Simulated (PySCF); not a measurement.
Gas-phase reaction: Sn₂O₂ + 4 Cl → 2 SnCl₂ + O₂

Energies from PySCF (xtb for GFN2), thermal terms from the rigid-rotor harmonic-oscillator model, ideal gas at 1 bar. † marks an energy on the PBE0/def2-TZVP geometry and frequencies; other levels use their own. MP2 and CCSD(T) freeze the core. Open shells (unrestricted): Cl (multiplicity 2, electronic degeneracy 6), O₂ (multiplicity 3); the rest are closed-shell singlets. GFN2 has no spin-polarisation term. Spin-orbit splitting is ignored; it lowers the true energy and changes the entropy of Cl. B3LYP is the form with VWN-RPA correlation. Sn: scalar-relativistic def2 core potential, no spin-orbit coupling. Sn₂O₂: computed as isolated molecules; such fragments, hydroxides, amides, oligomers or adducts are transient or little studied in the gas. MP2 isn't extrapolated to the basis-set limit; its ΔH°(298 K) is -603.9 kJ in def2-SVP and -635.9 kJ in def2-TZVPP. CCSD(T) isn't extrapolated to the basis-set limit; its ΔH°(298 K) is -599.1 kJ in def2-SVP and -613.5 kJ in def2-TZVPP. The harmonic model lacks anharmonicity and excited electronic states, which grow with temperature; levels with a mode under 35 cm⁻¹ are left out. Soft modes under 120 cm⁻¹ make the harmonic entropy rough for SnCl₂.

```
level               ΔE electronic, kJ  ΔH°(298 K), kJ  ΔS°(298 K), J/K  ΔG°(1600 K), kJ
------------------  -----------------  --------------  ---------------  ---------------
B3LYP/def2-TZVP†                 -678            -677             -170             -385
CCSD(T)/def2-SVP†                -600            -599             -170             -307
GFN2-xTB                         -657            -654             -178             -346
HF/def2-TZVP†                    -499            -499             -170             -207
MP2/def2-SVP†                    -604            -604             -170             -312
MP2/def2-TZVPP†                  -636            -636             -170             -344
PBE0/def2-QZVP†                  -716            -715             -170             -423
PBE0/def2-TZVP                   -724            -724             -170             -431
r2SCAN/def2-TZVP†                -724            -724             -170             -432
ωB97M-V/def2-TZVP†               -697            -696             -170             -404
ωB97X-V/def2-TZVP†               -699            -698             -170             -406
```
ΔH° is lowest at r2SCAN/def2-TZVP† and highest at HF/def2-TZVP†. No reference value is set beside these.
